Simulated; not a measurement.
**A computed optical spectrum**

Method: r2SCAN, independent particles, without spin-orbit coupling, line width 0.15 eV (Gaussian); metals get a typed carrier damping. The response is along the first axis of the cell.

```tsv
E (eV)	absorbance (%)
0.50	1.27
0.75	4.09
1.00	5.59
1.25	2.81
1.50	3.24
1.75	4.46
2.00	1.98
2.25	1.77
2.50	4.23
2.75	7.38
3.00	8.91
3.25	10.40
3.50	19.09
3.75	23.88
4.00	16.85
4.25	17.74
4.50	17.07
4.75	16.46
5.00	15.44
5.25	14.55
5.50	14.24
5.75	14.15
6.00	14.44
6.25	14.90
6.50	14.45
6.75	8.72
7.00	10.54
7.25	10.31
7.50	9.04
7.75	7.80
8.00	8.10
```

**Question.** To which candidate does it belong?
A. GaSiTe2 sheet (P3m1)
B. CdF2 sheet (P-3m1)
C. CaH2S2 sheet (P-3m1)
D. TiO2 sheet (P-3m1)

**Answer.** A. GaSiTe2 sheet (P3m1): a metal, with a Drude term, main peak of the conductivity above 1 eV at 3.66 eV. The others: CaH2S2 sheet (P-3m1), least direct gap 4.57 eV, static polarisability 1.14 Å, strongest peak along the first axis at 7.63 eV; TiO2 sheet (P-3m1), least direct gap 3.28 eV, static polarisability 2.01 Å, strongest peak along the first axis at 7.53 eV; CdF2 sheet (P-3m1), least direct gap 4.56 eV, static polarisability 0.53 Å, strongest peak along the first axis at 5.92 eV.

Cells made by substitution are models, which may or may not match a known phase.

Measured cost of this study's runs, whether or not they are used above, on shared hosts:

| run | level | formula | atoms | k-mesh | cutoff | dense mesh | hardware | wall time |
| --- | --- | --- | --- | --- | --- | --- | --- | --- |
| cell relaxation | PBE | GaSiTe2 | 4 | 7×7×1 | 420 eV | – | 4 threads of Intel Xeon Platinum 8488C (Sapphire Rapids) | 19 s |
| SCF and bands | PBE | GaSiTe2 | 4 | 7×7×1 | 420 eV | – | 4 threads of Intel Xeon Platinum 8488C (Sapphire Rapids) | 12 s |
| SCF and optical response | r2SCAN | GaSiTe2 | 4 | 10×10×1 | 500 eV | 18×18×1 | 4 threads of Intel Xeon Platinum 8488C (Sapphire Rapids) | 4.4 min |
| cell relaxation | PBE | CaH2S2 | 5 | 7×7×1 | 420 eV | – | 4 threads of Intel Xeon Platinum 8488C (Sapphire Rapids) | 15 s |
| SCF and bands | PBE | CaH2S2 | 5 | 7×7×1 | 420 eV | – | 4 threads of Intel Xeon Platinum 8488C (Sapphire Rapids) | 4.4 s |
| SCF and optical response | r2SCAN | CaH2S2 | 5 | 7×7×1 | 500 eV | 12×12×1 | 4 threads of Intel Xeon Platinum 8488C (Sapphire Rapids) | 43 s |
| cell relaxation | PBE | TiO2 | 3 | 11×11×1 | 420 eV | – | 4 threads of Intel Xeon 6975P-C (Granite Rapids) | 11 s |
| SCF and bands | PBE | TiO2 | 3 | 10×10×1 | 420 eV | – | 4 threads of Intel Xeon 6975P-C (Granite Rapids) | 1.4 s |
| SCF and optical response | r2SCAN | TiO2 | 3 | 10×10×1 | 500 eV | 18×18×1 | 4 threads of Intel Xeon 6975P-C (Granite Rapids) | 15 s |
| cell relaxation | PBE | CdF2 | 3 | 10×10×1 | 420 eV | – | 4 threads of AMD EPYC 9R45 (Zen 5) | 16 s |
| SCF and bands | PBE | CdF2 | 3 | 9×9×1 | 420 eV | – | 4 threads of AMD EPYC 9R45 (Zen 5) | 1.3 s |
| SCF and optical response | r2SCAN | CdF2 | 3 | 9×9×1 | 500 eV | 15×15×1 | 4 threads of AMD EPYC 9R45 (Zen 5) | 37 s |

[Logs are printed without paths, hosts, clocks, repeated set-up lines and the standing remarks that a program may print on its own settings, such as how far it seeks lower states.]
